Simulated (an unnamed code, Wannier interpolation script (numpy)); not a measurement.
# Strain and the Hall conductivities of BaHg

How sensitive is the Hall response of BaHg to the lattice?

Program: the unnamed code. Level of theory: PBEsol, plane waves, spinors with spin–orbit coupling; Wannier interpolation. Results are calculated unless marked as measured.

## 1. The structure

It takes space group Pm-3m (No. 221, cubic). The conventional cell has a = 4.179 Å, b = 4.179 Å, c = 4.179 Å, α = 90.00°, β = 90.00°, γ = 90.00°. Nearest to Ba lie 8 Hg at 3.62 Å. Nearest to Hg lie 8 Ba at 3.62 Å. Farther neighbours are not listed.

Structure file:

```cif
data_structure
_symmetry_space_group_name_H-M 'Pm-3m'
_symmetry_Int_Tables_number 221
_cell_length_a 4.1788
_cell_length_b 4.1788
_cell_length_c 4.1788
_cell_angle_alpha 90.000
_cell_angle_beta 90.000
_cell_angle_gamma 90.000
_cell_volume 72.97
loop_
_atom_site_label
_atom_site_type_symbol
_atom_site_symmetry_multiplicity
_atom_site_Wyckoff_symbol
_atom_site_fract_x
_atom_site_fract_y
_atom_site_fract_z
_atom_site_occupancy
Ba1 Ba 1 a 0.00000 0.00000 0.00000 1
Hg1 Hg 1 b 0.50000 0.50000 0.50000 1
```

The cell is taken from the Materials Project. The cell comes from a database of computed structures and need not be a phase that has been made.

## 2. The state with spin–orbit coupling, the unnamed code

A spin Hall current needs spin–orbit coupling here, so the states are spinors from the start. The run fixes the density and the energy scale for the windows of the Wannier step. A path through the zone is solved too, as a test for the model.

Input file input.yaml:

```yaml
crystal:
  lattice:
    - [4.17876004, 0.0, 0.0]
    - [0.0, 4.17876004, 0.0]
    - [0.0, 0.0, 4.17876004]
  atoms:
    - { symbol: Ba, position: [0.0, 0.0, 0.0] }
    - { symbol: Hg, position: [0.5, 0.5, 0.5] }
kpoints:
  mp_grid: { grid: [5, 5, 5] }
  band_path:
    path:
      - [0.0, 0.0, 0.0]
      - [0.0, 0.5, 0.0]
      - [0.5, 0.5, 0.0]
      - [0.0, 0.0, 0.0]
      - [0.5, 0.5, 0.5]
      - [0.0, 0.5, 0.0]
    npoints: 15
scf:
  occupations: { method: fermi_dirac, width: 0.05 }
  n_extra_bands: 24
  max_iter: 120
hamiltonian:
  xc: pbesol
magnetization:
  noncollinear: true
  spin_orbit: true
output:
  write_bands: true
  eigenvalues: true
checkpoint:
  write: ck
```

Run with:

```console
$ dft run input.yaml --threads 4 --pin off --max-ram 9216MiB --backend cpu --events-out ev --progress --plain --runs-dir out
```

Numbers of over 12 decimals in the logs are rounded to 6 here.

Output:

```text
scf.n_extra_bands = 24 over 30 filled bands (N_el = 30.0): the run solves 54 bands
Engine: dft, x86_64-unknown-linux-gnu
Pseudopotentials: kind: paw_fr
Pseudopotential: Ba, paw_fr, valence charge 10, recommended cutoff 420 eV (normal), Ba.paw#standard-fr
Pseudopotential: Hg, paw_fr, valence charge 20, recommended cutoff 420 eV (normal), Hg.paw#standard-fr
Functional definition: PBEsol
[...]
k-point 0: bands = [... 26 lower, 3.8835, 3.8835, 10.8161, 10.8161, 10.8161, 10.8161, 12.6580, 12.6580, ... 20 higher]
  k-point 1: bands = [... 26 lower, 4.3558, 4.3558, 10.2870, 10.2870, 10.8581, 10.8581, 12.1631, 12.1631, ... 20 higher]
  k-point 2: bands = [... 26 lower, 5.4512, 5.4512, 8.4148, 8.4148, 10.9339, 10.9339, 11.4476, 11.4476, ... 20 higher]
  k-point 9: bands = [... 26 lower, 6.3483, 6.3483, 8.8402, 8.8402, 9.2713, 9.2713, 10.1046, 10.1046, ... 20 higher]
[key lines of the parts left out:]
SCF converged after 9 iterations
Magnetization: |M| = 0.0000 μB,  M = (+0.0000, +0.0000, +0.0000) μB
Free energy (F): -19576.301732 eV
Fermi energy:    10.010554 eV
```

Run time: 8.6 s. Hardware: 4 threads of Intel Xeon Platinum 8488C (Sapphire Rapids), shared host; peak memory 0.78 GiB; 32 s of CPU time.

This step gave:

```
Fermi energy : 10.01 eV
```

The run, held to time reversal, converged; its Fermi energy lies at 10.01 eV on this program's zero.

## 3. Overlaps and projections

The dense sums are done on a tight-binding model made from this coarse mesh. The frozen window covers the Fermi energy, where the model has to be best; the outer window reaches high to give the trial orbitals states to project on.

Trial orbitals: Ba 6s, Ba 6p, Ba 5d, Hg 6s, Hg 6p and Hg 5d (36 spinor functions). The windows are counted from the Fermi energy of the run before: outer to 23.0 eV above it, frozen to 3.0 eV.

input.yaml, the sections that differ from step 2:

```yaml
kpoints:
  mp_grid: { grid: [5, 5, 5] }
checkpoint:
  read: ck
output:
  wannier:
    kmesh: [4, 4, 4]
    projections:
      - { species: Ba, l: s, shell: 6 }
      - { species: Ba, l: p, shell: 6 }
      - { species: Ba, l: d, shell: 5 }
      - { species: Hg, l: s, shell: 6 }
      - { species: Hg, l: p, shell: 6 }
      - { species: Hg, l: d, shell: 5 }
    seedname: w
    disentanglement: { window: [1.73, 33.01], frozen_window: [1.73, 13.01] }
# crystal, scf, hamiltonian, magnetization: as in step 2
```

Output:

```text
Ba: the file doesn't list 5d, so it is added from the neutral free atom; the dataset's partial waves leave at most 2.6e-5 of an orbital's norm unspanned inside its sphere
Ba: the file doesn't list 6p, so it is added from the neutral free atom; the dataset's partial waves leave at most 7.6e-5 of an orbital's norm unspanned inside its sphere
[...]
k-point 0: bands = [... 26 lower, 3.8835, 3.8835, 10.8161, 10.8161, 10.8161, 10.8161, 12.6580, 12.6580, ... 20 higher]
  k-point 1: bands = [... 26 lower, 4.3558, 4.3558, 10.2870, 10.2870, 10.8581, 10.8581, 12.1631, 12.1631, ... 20 higher]
  k-point 2: bands = [... 26 lower, 5.4512, 5.4512, 8.4148, 8.4148, 10.9339, 10.9339, 11.4476, 11.4476, ... 20 higher]
  k-point 9: bands = [... 26 lower, 6.3483, 6.3483, 8.8402, 8.8402, 9.2713, 9.2713, 10.1046, 10.1046, ... 20 higher]
[key lines of the parts left out:]
SCF converged after 2 iterations
Magnetization: |M| = 0.0000 μB,  M = (+0.0000, +0.0000, +0.0000) μB
Free energy (F): -19576.301732 eV
Fermi energy:    10.010552 eV
```

Wall time 15 s (4 threads); peak memory 1.1 GiB; 52 s of CPU time.

The run warns that some states missed the solver's threshold; the test on the path below shows whether that reached the model.

The run wrote the overlaps, projections and energies for the next step.

## 4. Berry-phase sums

The spin Berry curvature peaks sharply where spin–orbit coupling splits states near the Fermi energy, so the sum is repeated on finer meshes, and a temperature smooths the occupation step.

A script picks the subspace from the projections, lowers the spread by a short descent, and takes spin and orbital operators from the orthonormalised projections. Pairs of states closer than 0.02 eV are damped in the spin and orbital sums (the key broadening serves the optics alone). Meshes are rounded to multiples of the Wannier mesh, and the results are averaged over the point group, which imposes its zeros and equalities. The tops of the windows are set anew from the energies on the Wannier mesh. The key l_leaves_out drops the listed p shells from the orbital operator. 

Input file berry.in:

```
seed = w
model = projections
fermi_energy = 10.01055
temperature = 300
threads = 4
electrons = 14
meshes = 24 24 24  52 52 52  76 76 76
reduce_mesh = true
outer_window = 1.73 31.08
frozen_window = 1.73 13.01
subspace_iterations = 15
spread_steps = 150
start = atomic
l_leaves_out = 2 5  # p shells of the metals
broadening = 0.05
bands_file = bands.tsv
path = 0 0 0  0 0.5 0  0.5 0.5 0  0 0 0  0.5 0.5 0.5  0 0.5 0
check_window = 1.5
```

Run with:

```console
$ python berry.py berry.in
```

Output:

```text
Wannier interpolation of Berry-phase quantities

 bands 96, functions 36, k-points 64 (4 4 4), neighbours 6
 states in the outer window: 70 to 76; frozen: 18 to 22
 subspace: Omega_I = 56.3200 A^2 after 15 iterations; least singular value of the projections 5.39e-02; spread descent 39 steps; share on the trial orbitals 0.9876
 total spread 87.6020 A^2
   n      centre (A)                     spread (A^2)
   1    0.0000    0.0000    0.0000     3.3076
   2    0.0000    0.0000    0.0000     3.3076
   3    0.0000    0.0000   -0.0001     4.5393
   4    0.0000    0.0000   -0.0001     4.5393
   5   -0.0001    0.0000    0.0000     4.5394
   6    0.0000    0.0000    0.0000     4.5394
[...]
sums are averaged over 96 operations of the point group (48 with time reversal)
 Fermi level of the model for 14 electrons at 300 K: 9.9129 eV (-98 meV from the typed one)

 bands on the path within 1.5 eV of the Fermi level: miss against the run's own, r.m.s. 32.4 meV, largest 110 meV (696 levels)
 model ready after 9 s

 anomalous Hall conductivity at the Fermi level (S/cm)
   mesh            T = 0: yz          zx          xy    |  T: yz          zx          xy       seconds   points summed
   24   24   24          0.0         0.0         0.0  |         0.0         0.0         0.0      10.9     13824
   52   52   52          0.0         0.0         0.0  |         0.0         0.0         0.0       4.3      5376
   76   76   76          0.0         0.0         0.0  |         0.0         0.0         0.0      11.3     14080
 mesh 24 24 24: spin Hall z:xy x:yz y:zx      63.0      63.0      63.0; orbital    1419.1    1419.1    1419.1; Nernst   0.000   0.000   0.000
 mesh 52 52 52: spin Hall z:xy x:yz y:zx      63.3      63.3      63.3; orbital    1419.0    1419.0    1419.0; Nernst   0.000   0.000   0.000
 mesh 76 76 76: spin Hall z:xy x:yz y:zx      63.2      63.2      63.2; orbital    1418.6    1418.6    1418.6; Nernst   0.000   0.000   0.000
 largest part removed by the averaging on the shifted mesh 24 24 24 (noise of model and mesh): ahc 0, shc 2, ohc 3

 at the Fermi level, T = 300 K: states below 13.999, density of states 1.346 /eV a cell
[...]
plasma energies xx yy zz (eV):    4.297    4.297    4.297
[...]
spin Hall conductivity ((hbar/e) S/cm); rows current, columns field
   x         0.0        0.0        0.0
             0.0        0.0       63.2
             0.0      -63.2        0.0
   y         0.0        0.0      -63.2
             0.0        0.0        0.0
            63.2        0.0        0.0
   z         0.0       63.2        0.0
           -63.2        0.0        0.0
             0.0        0.0        0.0
 orbital (atom-centred) Hall conductivity ((hbar/e) S/cm); rows current, columns field
   x         0.0        0.0        0.0
             0.0        0.0     1418.6
             0.0    -1418.6        0.0
   y         0.0        0.0    -1418.6
             0.0        0.0        0.0
          1418.6        0.0        0.0
   z         0.0     1418.6        0.0
         -1418.6        0.0        0.0
             0.0        0.0        0.0
[...]
done after 35 s
```

Run time: 36 s. Hardware: 4 threads; peak memory 0.33 GiB; 2 min of CPU time.

Counting electrons on the dense mesh moves the Fermi energy by -98 meV from the typed one; the mesh and smearing of the self-consistent run and the miss of the model all enter. All sums of the script use the moved value.

The model follows the run's bands within 1.5 eV of the Fermi energy to 32 meV r.m.s. and 110 meV at worst, inside the 50 and 400 meV that were set as limits.

On the meshes from coarse to fine the spin Hall component z:xy at 300 K reads 63, 63 and 63 (hbar/e) S/cm. The last step changes it by under 1 %, so at the Fermi energy the sum has settled for this model.

T = 300 K, mesh [76, 76, 76]. The spin Hall conductivity, z:xy = x:yz = y:zx by shift of the Fermi energy, zero at the neutral filling:

```tsv
shift of the Fermi energy (eV)	spin Hall conductivity, z:xy = x:yz = y:zx ((hbar/e) S/cm)
-1.50	-1.1
-1.35	12.6
-1.20	35.3
-1.05	53.2
-0.95	42.1
-0.80	0.9
-0.65	-14.9
-0.50	-16.2
-0.35	2.6
-0.20	28.8
-0.05	54.4
0.00	63.2
0.05	71.9
0.20	101
0.35	142
0.50	217
0.65	299
0.80	234
0.95	-45.9
1.05	-37.9
1.20	-1.6
1.35	33.5
1.50	-39.8
```

## 5. SCF on spinors, the unnamed code

The cell is changed (axial strain -0.040, counted from the unstrained cell), and the chain is run anew.

The cell differs from the one that the last finished run ended in (a 4.179 → 4.265 Å, b 4.179 → 4.265 Å, c 4.179 → 4.012 Å).

input.yaml, the sections that differ from step 3:

```yaml
crystal:
  lattice:
    - [4.26492911, 0.0, 0.0]
    - [0.0, 4.26492911, 0.0]
    - [0.0, 0.0, 4.01160964]
  atoms:
    - { symbol: Ba, position: [0.0, 0.0, 0.0] }
    - { symbol: Hg, position: [0.5, 0.5, 0.5] }
kpoints:
  mp_grid: { grid: [5, 5, 5] }
  band_path:
    path:
      - [0.0, 0.0, 0.0]
      - [0.0, 0.5, 0.0]
      - [0.5, 0.5, 0.0]
      - [0.0, 0.0, 0.0]
      - [0.0, 0.0, 0.5]
      - [0.0, 0.5, 0.5]
    npoints: 15
output:
  write_bands: true
  eigenvalues: true
checkpoint:
  write: ck
# scf, hamiltonian, magnetization: as in step 3
```

Run with:

```console
$ dft run input.yaml --threads 4 --pin off --max-ram 9216MiB --backend cpu --events-out ev --progress --plain --runs-dir out
```

Output:

```text
[...]
Crystal: 2 atoms, lattice volume = 72.970 Å³
Basis set: ecut = 420 eV, 1421 PW (Γ)
Bands: 54, of which v1, the nominal top of the filled ones, is band 30 counted from 1 (29 counted from 0)
Symmetry: 16 space group operations + 16 with time reversal
[...]
k-points: 18 of 125
Projection manifold: j_resolved (fully-relativistic pseudo-atomic orbitals)
[...]
k-point 0: bands = [... 26 lower, 3.8831, 3.8831, 10.7504, 10.7504, 10.8319, 10.8319, 12.5866, 12.5866, ... 20 higher]
  k-point 1: bands = [... 26 lower, 4.3827, 4.3827, 10.5430, 10.5430, 10.9112, 10.9112, 12.0094, 12.0094, ... 20 higher]
  k-point 2: bands = [... 26 lower, 5.5855, 5.5855, 8.5659, 8.5659, 11.0610, 11.0610, 11.2305, 11.2305, ... 20 higher]
  k-point 17: bands = [... 26 lower, 6.3641, 6.3641, 8.8414, 8.8414, 9.2748, 9.2748, 10.1223, 10.1223, ... 20 higher]
[key lines of the parts left out:]
SCF converged after 9 iterations
Magnetization: |M| = 0.0000 μB,  M = (+0.0000, +0.0000, +0.0000) μB
Free energy (F): -19576.285494 eV
Fermi energy:    10.001371 eV
```

Run time: 9.4 s. Hardware: 4 threads; peak memory 0.8 GiB; 36 s of CPU time.

Read from the output:

```yaml
fermi_energy: 10.00 eV
```

The run, held to time reversal, converged; its Fermi energy lies at 10.00 eV on this program's zero.

## 6. Overlaps and projections

The Wannier step is made anew for this run.

Trial orbitals: Ba 6s, Ba 6p, Ba 5d, Hg 6s, Hg 6p and Hg 5d (36 spinor functions). The windows are counted from the Fermi energy of the run before: outer to 23.0 eV above it, frozen to 3.0 eV.

input.yaml, the sections that differ from step 5:

```yaml
kpoints:
  mp_grid: { grid: [5, 5, 5] }
checkpoint:
  read: ck
output:
  wannier:
    kmesh: [3, 3, 4]
    projections:
      - { species: Ba, l: s, shell: 6 }
      - { species: Ba, l: p, shell: 6 }
      - { species: Ba, l: d, shell: 5 }
      - { species: Hg, l: s, shell: 6 }
      - { species: Hg, l: p, shell: 6 }
      - { species: Hg, l: d, shell: 5 }
    seedname: w
    disentanglement:
      window: [1.73, 33.0]
      frozen_window: [1.73, 13.0]
      conv_tol: 1.0e-07
      mix: 0.5
    minimise: true
    conv_tol: 1.0e-05
    max_iter: 1500
    write_tb: true
# crystal, scf, hamiltonian, magnetization: as in step 5
```

Output:

```text
[...]
Crystal: 2 atoms, lattice volume = 72.970 Å³
Basis set: ecut = 420 eV, 1421 PW (Γ)
Bands: 54, of which v1, the nominal top of the filled ones, is band 30 counted from 1 (29 counted from 0)
Symmetry: 16 space group operations + 16 with time reversal
[...]
k-points: 18 of 125
Projection manifold: j_resolved (fully-relativistic pseudo-atomic orbitals)
[...]
WARN: <dir> 1550 periodic images of 1550 elements of H(R) lie 4.88e-4 to 1.95e-3 Å beyond their element's nearest image, near the 9.77e-4 Å window within which an element is shared among its images; whether they share it moves the interpolated H(k) by 7.7e-2 eV (Frobenius norm, root mean square over the Brillouin zone); at the model's own mesh points H(k) does not change
[key lines of the parts left out:]
SCF converged after 2 iterations
Magnetization: |M| = 0.0000 μB,  M = (+0.0000, +0.0000, +0.0000) μB
Free energy (F): -19576.285494 eV
Fermi energy:    10.001370 eV
```

Wall time 41 s (4 threads); peak memory 0.98 GiB.

Read from the output:

```yaml
gauge_invariant_spread: 50.88 Å²
total_spread: 60.56 Å²
line_searches_of_the_spread: 34
subspace_iterations: 150
mean_miss_of_frozen_states_between_mesh_points: 0.01558 eV
```

The run warns that some states missed the solver's threshold; the test on the path below shows whether that reached the model.

## 7. Interpolation on dense meshes

The script again builds its own model from the overlaps and sums it.

Input file berry.in:

```
seed = w
model = projections
fermi_energy = 10.00137
temperature = 300
threads = 4
electrons = 14
meshes = 18 18 24  36 36 48  54 54 72
reduce_mesh = true
outer_window = 1.73 32.81
frozen_window = 1.73 13.00
subspace_iterations = 15
spread_steps = 150
start = atomic
broadening = 0.05
bands_file = bands.tsv
path = 0 0 0  0 0.5 0  0.5 0.5 0  0 0 0  0 0 0.5  0 0.5 0.5
check_window = 1.5
```

Run with:

```console
$ python berry.py berry.in
```

Output:

```text
Wannier interpolation of Berry-phase quantities

 bands 98, functions 36, k-points 36 (3 3 4), neighbours 6
 states in the outer window: 72 to 80; frozen: 18 to 20
 subspace: Omega_I = 51.6049 A^2 after 15 iterations; least singular value of the projections 5.61e-02; spread descent 146 steps; share on the trial orbitals 0.9857
 total spread 64.9632 A^2
   n      centre (A)                     spread (A^2)
   1    1.1370   -0.0002    0.0010     2.4325
   2   -0.1915    1.0360   -0.0039     2.3917
   3    0.0016   -0.0002   -1.0884     2.5760
   4    0.0242   -0.0042    1.1004     2.5655
   5   -1.1370    0.0003   -0.0017     2.4319
   6    0.8316    0.4463   -0.0014     2.4197
[...]
sums are averaged over 32 operations of the point group (16 with time reversal)
 Fermi level of the model for 14 electrons at 300 K: 9.9070 eV (-94 meV from the typed one)

 bands on the path within 1.5 eV of the Fermi level: miss against the run's own, r.m.s. 47.1 meV, largest 218 meV (677 levels)
 model ready after 13 s

 anomalous Hall conductivity at the Fermi level (S/cm)
   mesh            T = 0: yz          zx          xy    |  T: yz          zx          xy       seconds   points summed
   18   18   24          0.0         0.0         0.0  |         0.0         0.0         0.0       6.6      7776
   36   36   48          0.0         0.0         0.0  |         0.0         0.0         0.0       6.0      7056
   54   54   72          0.0         0.0         0.0  |         0.0         0.0         0.0      16.7     19800
 mesh 18 18 24: spin Hall z:xy x:yz y:zx     -21.5      55.7      12.0; orbital    1388.5    1383.4    1371.3; Nernst   0.000   0.000   0.000
 mesh 36 36 48: spin Hall z:xy x:yz y:zx     -10.8      85.3      65.4; orbital    1382.3    1391.8    1370.4; Nernst   0.000   0.000   0.000
 mesh 54 54 72: spin Hall z:xy x:yz y:zx     -11.4      76.6      58.5; orbital    1382.4    1393.5    1368.8; Nernst   0.000   0.000   0.000
 largest part removed by the averaging on the shifted mesh 18 18 24 (noise of model and mesh): ahc 62, shc 72, ohc 16

 at the Fermi level, T = 300 K: states below 14.000, density of states 1.264 /eV a cell
[...]
plasma energies xx yy zz (eV):    4.724    4.724    4.440
[...]
spin Hall conductivity ((hbar/e) S/cm); rows current, columns field
   x         0.0        0.0        0.0
             0.0        0.0       76.6
             0.0      -58.5        0.0
   y         0.0        0.0      -76.6
             0.0        0.0        0.0
            58.5        0.0        0.0
   z         0.0      -11.4        0.0
            11.4        0.0        0.0
             0.0        0.0        0.0
 orbital (atom-centred) Hall conductivity ((hbar/e) S/cm); rows current, columns field
   x         0.0        0.0        0.0
             0.0        0.0     1393.5
             0.0    -1368.8        0.0
   y         0.0        0.0    -1393.5
             0.0        0.0        0.0
          1368.8        0.0        0.0
   z         0.0     1382.4        0.0
         -1382.4        0.0        0.0
             0.0        0.0        0.0
[...]
done after 42 s
```

It took 42 s on 4 threads; peak memory 0.27 GiB; 2.3 min of CPU time.

Counting electrons on the dense mesh moves the Fermi energy by -94 meV from the typed one; the mesh and smearing of the self-consistent run and the miss of the model all enter. All sums of the script use the moved value.

The model follows the run's bands within 1.5 eV of the Fermi energy to 47 meV r.m.s. and 218 meV at worst, inside the 50 and 400 meV that were set as limits.

On the meshes from coarse to fine the spin Hall component z:xy at 300 K reads -22, -11 and -11 (hbar/e) S/cm. The value is small, and the last step changes it by about 0.6.

(Continued in part 2 of 2.)

[Logs and program files are shortened in this print: banners, set-up blocks, solver, clock and traceback lines can be left out without a mark of their own.]

[Logs are printed without paths, hosts, clocks, repeated set-up lines and the standing remarks that a program may print on its own settings, such as how far it seeks lower states.]

[Hosts, paths, dates, database ids (printed as entryN), source tags and the programs' standing remarks are cut or masked in the printed files.]

[Where a cell is said to come from a database of computed structures, the database is the Materials Project.]

[Lattice constants of own cells that a recipe calls measured were typed without a cited source.]
